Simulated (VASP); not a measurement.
# Lattice of MnAs across functionals and dispersion corrections, part 5 of 9

How close do the usual functionals, with and without dispersion, come to the cell of MnAs? The start is a cell from a database of measured crystal structures.

VASP 6.6.1, plane waves and PAW; the level of theory is named at each step.

Still holding for the runs below: A U on the itinerant d states of such a compound is hard to justify; it moves the bands at the Fermi level and favours large moments.

So far. Step 5 (Magnetic order: antiferromagnetic, q = (1/2, 1/2, 1/2)): The energy lies +60.6 meV an atom from the first pattern. The run ends antiferromagnetic with a largest moment of 3.95 μB, and the mesh shows no gap.

The database entry behind the starting cell differs from later determinations by our own check (0.1 to 0.3 % short, probably kX units), so it need not match the best structure at ambient conditions.

### 6. Magnetic order: antiferromagnetic, q = (1/2, 1/2, 0)

Level of this step: LDA, DFT+U (Mn d 4 eV), spin-polarised from an antiferromagnetic start; plane waves and PAW (Mn_pv, As) (VASP).

Next, a pattern with opposite moments, which needs a doubled cell; q is given in the reciprocal vectors of the primitive cell.

INCAR

```
SYSTEM = MnAs
PREC = Accurate
ENCUT = 400
EDIFF = 1E-06
NELM = 100
ISMEAR = -1
SIGMA = 0.05
LREAL = .FALSE.
ALGO = Normal
GGA = CA
NBANDS = 48
ISPIN = 2
MAGMOM = 4 -4 4 -4 0 0 0 0
LDAU = .TRUE.
LDAUTYPE = 2
LDAUL = 2 -1
LDAUU = 4 0
LDAUJ = 0 0
LDAUPRINT = 1
LASPH = .TRUE.
LMAXMIX = 4
LORBIT = 11
LWAVE = .FALSE.
LCHARG = .FALSE.
KPAR = 8
ISIF = 2
```

POSCAR

```
MnAs
1.0
    7.4200000000      0.0000000000      0.0000000000
    1.8550000000      3.2129542480      0.0000000000
    0.0000000000      0.0000000000      5.6910000000
Mn As
4 4
Direct
    0.0000000000      0.0000000000      0.0000000000
    0.5000000000      0.0000000000      0.0000000000
    0.0000000000      0.0000000000      0.5000000000
    0.5000000000      0.0000000000      0.5000000000
    0.8333333333      0.6666666667      0.2500000000
    0.3333333333      0.6666666667      0.2500000000
    0.1666666667      0.3333333333      0.7500000000
    0.6666666667      0.3333333333      0.7500000000
```

KPOINTS

```
Automatic mesh
0
Gamma
7 7 4
0 0 0
```

The projector-augmented-wave data sets are Mn_pv and As (PBE family, release 64).

Run with:

```sh
$ mpirun -np 8 vasp_std
```

Output:

```text
[... set-up lines as in an earlier step ...]
 entering main loop
       N       E                     dE             d eps       ncg     rms          rms(c)
DAV:   1     0.718997615287E+03    0.71900E+03   -0.33814E+04 10608   0.136E+03
DAV:   2     0.772462347431E+01   -0.71127E+03   -0.68384E+03  9560   0.421E+02
DAV:   3    -0.514244689465E+02   -0.59149E+02   -0.56838E+02 11656   0.126E+02
DAV:   4    -0.536840618957E+02   -0.22596E+01   -0.22427E+01 10536   0.222E+01
DAV:   5    -0.537184469876E+02   -0.34385E-01   -0.34373E-01 10832   0.331E+00    0.241E+01
DAV:   6    -0.531423846820E+02    0.57606E+00   -0.72777E+01 10800   0.717E+01    0.282E+01
DAV:   7    -0.514770649415E+02    0.16653E+01   -0.15836E+01  9976   0.345E+01    0.990E+00
DAV:   8    -0.516710009135E+02   -0.19394E+00   -0.17804E+00 11520   0.697E+00    0.604E+00
DAV:   9    -0.515921711003E+02    0.78830E-01   -0.20616E-01 11648   0.426E+00    0.278E+00
DAV:  10    -0.516393512202E+02   -0.47180E-01   -0.56870E-02 10608   0.187E+00    0.148E+00
DAV:  11    -0.516547067477E+02   -0.15356E-01   -0.22531E-02 11984   0.932E-01    0.370E-01
DAV:  12    -0.516558187607E+02   -0.11120E-02   -0.22309E-03  9984   0.246E-01    0.215E-01
DAV:  13    -0.516562139680E+02   -0.39521E-03   -0.36999E-04 11744   0.146E-01    0.481E-02
DAV:  14    -0.516562293051E+02   -0.15337E-04   -0.10834E-04 10232   0.669E-02    0.330E-02
DAV:  15    -0.516562336876E+02   -0.43825E-05   -0.18832E-05  9368   0.261E-02    0.135E-02
DAV:  16    -0.516562351087E+02   -0.14212E-05   -0.17835E-06  7288   0.109E-02    0.406E-03
DAV:  17    -0.516562352239E+02   -0.11525E-06   -0.71283E-07  4824   0.439E-03
   1 F= -.51656235E+02 E0= -.51642530E+02  d E =-.274098E-01  mag=    -0.0000
```

Run time: 35 s. Hardware: 8 MPI ranks of Intel Xeon 6975P-C (Granite Rapids), shared host; peak memory 3.4 GiB.

From OUTCAR (step 6):

```text
   k-points           NKPTS =     48   k-points in BZ     NKDIM =     48   number of bands    NBANDS=     48

   ENCUT  =  400.0 eV  29.40 Ry    5.42 a.u.  12.10  6.05  9.28*2*pi/ulx,y,z

   NELECT =      72.0000    total number of electrons

atom =   1  type =  1  l = 2

 onsite density matrix

spin component  1

  0.9034 -0.0027  0.0023  0.0276 -0.0027
 -0.0027  0.8780  0.0019  0.0116  0.0245
  0.0023  0.0019  0.9197 -0.0033 -0.0013
  0.0276  0.0116 -0.0033  0.8646 -0.0027
 -0.0027  0.0245 -0.0013 -0.0027  0.9003

spin component  2

  0.1071  0.0052 -0.0007 -0.0716 -0.0129
  0.0052  0.1410  0.0041 -0.0047 -0.0656
 -0.0007  0.0041  0.0799 -0.0070  0.0004
 -0.0716 -0.0047 -0.0070  0.1464  0.0052
 -0.0129 -0.0656  0.0004  0.0052  0.0921

 occupancies and eigenvectors

  o =  0.0435  v =  0.0000  0.0000  0.0000  0.0000  0.0000  0.4175  0.4766  0.0000  0.2752  0.7231      0.0000  0.0000  0.0000  0.0000  0.0000  0.0000  0.0000  0.0000  0.0000  0.0000
  o =  0.0540  v =  0.0000  0.0000  0.0000  0.0000  0.0000 -0.6574  0.3070 -0.2160 -0.5318  0.3796      0.0000  0.0000  0.0000  0.0000  0.0000  0.0000  0.0000  0.0000  0.0000  0.0000
  o =  0.0809  v =  0.0000  0.0000  0.0000  0.0000  0.0000  0.1707 -0.0497 -0.9753  0.0860 -0.0986      0.0000  0.0000  0.0000  0.0000  0.0000  0.0000  0.0000  0.0000  0.0000  0.0000
  o =  0.1795  v =  0.0000  0.0000  0.0000  0.0000  0.0000  0.2752 -0.7231 -0.0000 -0.4175  0.4766      0.0000  0.0000  0.0000  0.0000  0.0000  0.0000  0.0000  0.0000  0.0000  0.0000
  o =  0.2087  v =  0.0000  0.0000  0.0000  0.0000  0.0000 -0.5373 -0.3915 -0.0456  0.6781  0.3102      0.0000  0.0000  0.0000  0.0000  0.0000  0.0000  0.0000  0.0000  0.0000  0.0000
  o =  0.8436  v = -0.3731 -0.4502  0.0610  0.7798  0.2154  0.0000  0.0000  0.0000  0.0000  0.0000      0.0000  0.0000  0.0000  0.0000  0.0000  0.0000  0.0000  0.0000  0.0000  0.0000
  o =  0.8677  v =  0.2972 -0.6964  0.0000 -0.4021  0.5147  0.0000  0.0000  0.0000  0.0000  0.0000      0.0000  0.0000  0.0000  0.0000  0.0000  0.0000  0.0000  0.0000  0.0000  0.0000
  o =  0.9157  v =  0.4021  0.5147  0.0000  0.2972  0.6964  0.0000  0.0000  0.0000  0.0000  0.0000      0.0000  0.0000  0.0000  0.0000  0.0000  0.0000  0.0000  0.0000  0.0000  0.0000
  o =  0.9185  v =  0.6830 -0.2042 -0.4594  0.3538 -0.3944  0.0000  0.0000  0.0000  0.0000  0.0000      0.0000  0.0000  0.0000  0.0000  0.0000  0.0000  0.0000  0.0000  0.0000  0.0000
  o =  0.9204  v = -0.3798  0.0749 -0.8861 -0.1297  0.2193  0.0000  0.0000  0.0000  0.0000  0.0000      0.0000  0.0000  0.0000  0.0000  0.0000  0.0000  0.0000  0.0000  0.0000  0.0000

atom =   2  type =  1  l = 2

 onsite density matrix

spin component  1

spin component  2

 occupancies and eigenvectors

  o =  0.0435  v =  0.4175  0.4766  0.0000  0.2752  0.7231  0.0000  0.0000  0.0000  0.0000  0.0000      0.0000  0.0000  0.0000  0.0000  0.0000  0.0000  0.0000  0.0000  0.0000  0.0000
  o =  0.0540  v = -0.6574  0.3070 -0.2160 -0.5318  0.3796  0.0000  0.0000  0.0000  0.0000  0.0000      0.0000  0.0000  0.0000  0.0000  0.0000  0.0000  0.0000  0.0000  0.0000  0.0000
  o =  0.0809  v =  0.1707 -0.0497 -0.9753  0.0860 -0.0986  0.0000  0.0000  0.0000  0.0000  0.0000      0.0000  0.0000  0.0000  0.0000  0.0000  0.0000  0.0000  0.0000  0.0000  0.0000
  o =  0.1795  v =  0.2752 -0.7231 -0.0000 -0.4175  0.4766  0.0000  0.0000  0.0000  0.0000  0.0000      0.0000  0.0000  0.0000  0.0000  0.0000  0.0000  0.0000  0.0000  0.0000  0.0000
  o =  0.2087  v = -0.5373 -0.3915 -0.0456  0.6781  0.3102  0.0000  0.0000  0.0000  0.0000  0.0000      0.0000  0.0000  0.0000  0.0000  0.0000  0.0000  0.0000  0.0000  0.0000  0.0000
  o =  0.8436  v =  0.0000  0.0000  0.0000  0.0000  0.0000 -0.3731 -0.4502  0.0610  0.7798  0.2154      0.0000  0.0000  0.0000  0.0000  0.0000  0.0000  0.0000  0.0000  0.0000  0.0000
[...]
o =  0.0540  v = -0.6574 -0.3070 -0.2160  0.5318  0.3796  0.0000  0.0000  0.0000  0.0000  0.0000      0.0000  0.0000  0.0000  0.0000  0.0000  0.0000  0.0000  0.0000  0.0000  0.0000
  o =  0.0809  v =  0.1707  0.0497 -0.9753 -0.0860 -0.0986  0.0000  0.0000  0.0000  0.0000  0.0000      0.0000  0.0000  0.0000  0.0000  0.0000  0.0000  0.0000  0.0000  0.0000  0.0000
  o =  0.1795  v =  0.2752  0.7231 -0.0000  0.4175  0.4766  0.0000  0.0000  0.0000  0.0000  0.0000      0.0000  0.0000  0.0000  0.0000  0.0000  0.0000  0.0000  0.0000  0.0000  0.0000
  o =  0.2087  v = -0.5373  0.3915 -0.0456 -0.6781  0.3102  0.0000  0.0000  0.0000  0.0000  0.0000      0.0000  0.0000  0.0000  0.0000  0.0000  0.0000  0.0000  0.0000  0.0000  0.0000
  o =  0.8436  v =  0.0000  0.0000  0.0000  0.0000  0.0000 -0.3731  0.4502  0.0610 -0.7798  0.2154      0.0000  0.0000  0.0000  0.0000  0.0000  0.0000  0.0000  0.0000  0.0000  0.0000
  o =  0.8677  v =  0.0000  0.0000  0.0000  0.0000  0.0000  0.2972  0.6964  0.0000  0.4021  0.5147      0.0000  0.0000  0.0000  0.0000  0.0000  0.0000  0.0000  0.0000  0.0000  0.0000
  o =  0.9157  v =  0.0000  0.0000  0.0000  0.0000  0.0000  0.4021 -0.5147  0.0000 -0.2972  0.6964      0.0000  0.0000  0.0000  0.0000  0.0000  0.0000  0.0000  0.0000  0.0000  0.0000
  o =  0.9185  v =  0.0000  0.0000  0.0000  0.0000  0.0000  0.6830  0.2042 -0.4594 -0.3538 -0.3944      0.0000  0.0000  0.0000  0.0000  0.0000  0.0000  0.0000  0.0000  0.0000  0.0000
  o =  0.9204  v =  0.0000  0.0000  0.0000  0.0000  0.0000 -0.3798 -0.0749 -0.8861  0.1297  0.2193      0.0000  0.0000  0.0000  0.0000  0.0000  0.0000  0.0000  0.0000  0.0000  0.0000

 E-fermi :   6.5886

 spin component 1
 k-point     1 :       0.0000    0.0000    0.0000
  band No.  band energies     occupation
    ...
     30       3.5285      1.00000
     31       4.5548      1.00000
     32       4.7334      1.00000
     33       5.2759      1.00000
     34       6.2914      0.99738
     35       6.8906      0.00238
     36       7.1735      0.00001
     37       7.1819      0.00001
     38       7.3616      0.00000
     39       8.1202      0.00000
    ...

 k-point     2 :       0.1429   -0.0000    0.0000
  band No.  band energies     occupation
    ...
     31       4.4624      1.00000
     32       4.8760      1.00000
     33       5.3685      1.00000
     34       6.1313      0.99989
     35       6.5480      0.69260
     36       6.7824      0.02032
     37       7.0572      0.00009
     38       7.7688      0.00000
     39       8.0028      0.00000
     40       8.2102      0.00000
    ...

  Total       -0.2020420      0.6223671      3.1444436      0.7139593      0.0000000      0.0000000
  in kB       -2.3859166      7.3495407     37.1327716      8.4311533      0.0000000      0.0000000
  external PRESSURE =      14.0321319 kB  Pullay stress =       0.0000000 kB

 POSITION                                       TOTAL-FORCE (eV/Angst)
 -----------------------------------------------------------------------------------
      0.00000      0.00000      0.00000         0.000000      0.000000     -0.000000
      3.71000      0.00000      0.00000         0.000000      0.000000     -0.000000
      0.00000      0.00000      2.84550         0.000000      0.000000     -0.000000
      3.71000      0.00000      2.84550         0.000000     -0.000000     -0.000000
      7.42000      2.14197      1.42275         0.069438     -0.040090      0.000000
      3.71000      2.14197      1.42275         0.069438     -0.040090     -0.000000
      1.85500      1.07098      4.26825        -0.069438      0.040090     -0.000000
      5.56500      1.07098      4.26825        -0.069438      0.040090     -0.000000
 -----------------------------------------------------------------------------------
    total drift:                                0.000000     -0.000000      0.000000

  FREE ENERGIE OF THE ION-ELECTRON SYSTEM (eV)
  ---------------------------------------------------
  free  energy   TOTEN  =       -51.6562352239 eV

  energy  without entropy=      -51.6288254539  energy(sigma->0) =      -51.64253034

 magnetization (x)
# of ion       s       p       d       tot
------------------------------------------
    1        0.016   0.025   3.891   3.933
    2       -0.016  -0.025  -3.891  -3.933
    3        0.016   0.025   3.891   3.933
    4       -0.016  -0.025  -3.891  -3.933
    5        0.009  -0.032   0.003  -0.020
    6       -0.009   0.032  -0.003   0.020
    7        0.009  -0.032   0.003  -0.020
    8       -0.009   0.032  -0.003   0.020
--------------------------------------------------
tot          0.000   0.000   0.000   0.000

[... 2 parts as in an earlier step ...]

[... 13 further parts left out ...]
```

This step gave:

```
irreducible k-points    : 48
symmetry operations     : 8
free energy (TOTEN)     : -51.6562 eV
energy at zero smearing : -51.6425 eV
Fermi energy            : 6.589 eV
pressure                : 1.403 GPa
```

Spin moment in the PAW sphere by atom:

```csv
atom,spin moment in the PAW sphere (μB)
Mn1,3.93
Mn2,-3.93
Mn3,3.93
Mn4,-3.93
As5,-0.02
As6,0.02
As7,-0.02
As8,0.02
```

Force by atom:

```csv
atom,x (eV/Å),y (eV/Å),z (eV/Å),size
Mn1,0.0000,0.0000,0.0000,0.0000
Mn2,0.0000,0.0000,0.0000,0.0000
Mn3,0.0000,0.0000,0.0000,0.0000
Mn4,0.0000,0.0000,0.0000,0.0000
As5,0.0694,-0.0401,0.0000,0.0802
As6,0.0694,-0.0401,0.0000,0.0802
As7,-0.0694,0.0401,0.0000,0.0802
As8,-0.0694,0.0401,0.0000,0.0802
```

The energy lies +82.1 meV an atom from the first pattern. The run ends antiferromagnetic with a largest moment of 3.93 μB, and the mesh shows no gap.

### 7. The orders side by side

This step: collinear orders at LDA, DFT+U (Mn d 4 eV); plane waves and PAW (VASP 6.6.1).

Derived from the runs above.

Patterns, by row:

```csv
start,atoms,energy less that of the first (meV/atom),largest site moment (μB),end state
ferromagnetic,4,0,4.01,ferromagnetic
antiferromagnetic within the cell,4,92.6,3.93,antiferromagnetic
"antiferromagnetic, q = (0, 0, 1/2)",8,51,3.95,antiferromagnetic
"antiferromagnetic, q = (1/2, 1/2, 1/2)",8,60.6,3.95,antiferromagnetic
"antiferromagnetic, q = (1/2, 1/2, 0)",8,82.1,3.93,antiferromagnetic
```

The session goes on in the lowest magnetic state found: ferromagnetic. The next one lies 51.0 meV an atom higher. The search used LDA + U; the runs below name their own level.

(Part 5 of 9 ends here.)

[Lines on the potential files, build, host, timing and source positions are cut from VASP's logs without a mark.]

[Logs are printed without paths, hosts, clocks, repeated set-up lines and the standing remarks that a program may print on its own settings, such as how far it seeks lower states.]

[Hosts, paths, dates, database ids (printed as entryN), source tags and the programs' standing remarks are cut or masked in the printed files.]

[A measured line is paired with the nearest computed mode of its activity, which favours agreement.]

[In band tables of VASP the shares of atoms and orbitals are scaled to a sum of 1 inside the atoms' spheres.]
